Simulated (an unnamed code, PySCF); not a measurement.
C5H6O2, SMILES C(O[C@@H]1C=CO1)=C. Atoms are numbered in the order given.

```xyz
13

C     -2.2951     0.0021     0.6588
C     -1.6417     1.0269     0.1083
O     -0.3153     1.0763    -0.2128
C      0.5019     0.1076     0.3200
C      1.9444     0.1256    -0.1256
C      1.7094    -1.0908    -0.6326
O      0.3697    -1.2086    -0.3272
H     -1.8204    -0.9590     0.8682
H     -3.3588     0.1134     0.8776
H     -2.1291     1.9700    -0.1561
H      0.3122    -0.0257     1.4003
H      2.7801     0.8119    -0.0215
H      2.2460    -1.9062    -1.1245
```

Coordinates come from a ωB97X-D3(BJ)/def2-SVP optimisation. The structure was generated by enumeration; whether it is a known compound was not checked. Other conformers were not sampled.

Two levels are set side by side: PBE-D3(BJ)/def2-SVP (unnamed code) and ωB97X-D3(BJ)/def2-SVP (PySCF). Each level has its own optimised geometry; the coordinates shown are those of the second. Frequencies come from the Hessian of PySCF at each geometry. Differences are taken from unrounded values.

```json
[
 {"quantity": "mean bond length (Å)", "ωB97X-D3(BJ)": "1.257"},
 {"quantity": "bond C1–C2 (Å)", "ωB97X-D3(BJ)": "1.334"},
 {"quantity": "bond C2–O3 (Å)", "ωB97X-D3(BJ)": "1.366"},
 {"quantity": "bond O3–C4 (Å)", "ωB97X-D3(BJ)": "1.375"},
 {"quantity": "bond C4–C5 (Å)", "ωB97X-D3(BJ)": "1.510"},
 {"quantity": "bond C4–O7 (Å)", "ωB97X-D3(BJ)": "1.473"},
 {"quantity": "bond C5–C6 (Å)", "ωB97X-D3(BJ)": "1.339"},
 {"quantity": "bond C6–O7 (Å)", "ωB97X-D3(BJ)": "1.379"},
 {"quantity": "bond C1–H8 (Å)", "ωB97X-D3(BJ)": "1.092"},
 {"quantity": "bond C1–H9 (Å)", "ωB97X-D3(BJ)": "1.092"},
 {"quantity": "bond C2–H10 (Å)", "ωB97X-D3(BJ)": "1.094"},
 {"quantity": "bond C4–H11 (Å)", "ωB97X-D3(BJ)": "1.105"},
 {"quantity": "bond C5–H12 (Å)", "ωB97X-D3(BJ)": "1.086"},
 {"quantity": "bond C6–H13 (Å)", "ωB97X-D3(BJ)": "1.093"},
 {"quantity": "highest harmonic wavenumber (cm⁻¹)", "ωB97X-D3(BJ)": "3328"},
 {"quantity": "mean harmonic wavenumber (cm⁻¹)", "ωB97X-D3(BJ)": "1359"},
 {"quantity": "zero-point energy (kcal/mol)", "ωB97X-D3(BJ)": "64.13"}
]
```

Problem. What does PBE-D3(BJ) give, and how far is it from ωB97X-D3(BJ)? (The exact figures need the calculation; the answer reports its results.)

Solution. 
```tsv
quantity	PBE-D3(BJ)	PBE-D3(BJ) minus ωB97X-D3(BJ)
mean bond length (Å)	1.266	0.009
bond C1–C2 (Å)	1.345	0.011
bond C2–O3 (Å)	1.372	0.007
bond O3–C4 (Å)	1.380	0.005
bond C4–C5 (Å)	1.509	-0.001
bond C4–O7 (Å)	1.505	0.032
bond C5–C6 (Å)	1.352	0.014
bond C6–O7 (Å)	1.384	0.005
bond C1–H8 (Å)	1.099	0.007
bond C1–H9 (Å)	1.098	0.007
bond C2–H10 (Å)	1.101	0.007
bond C4–H11 (Å)	1.115	0.010
bond C5–H12 (Å)	1.093	0.006
bond C6–H13 (Å)	1.101	0.008
highest harmonic wavenumber (cm⁻¹)	3233	-95
mean harmonic wavenumber (cm⁻¹)	1298	-62
zero-point energy (kcal/mol)	61.22	-2.91
```

Exact exchange shortens and stiffens bonds; PBE has none. Differences between two approximate levels are no errors against the true value.
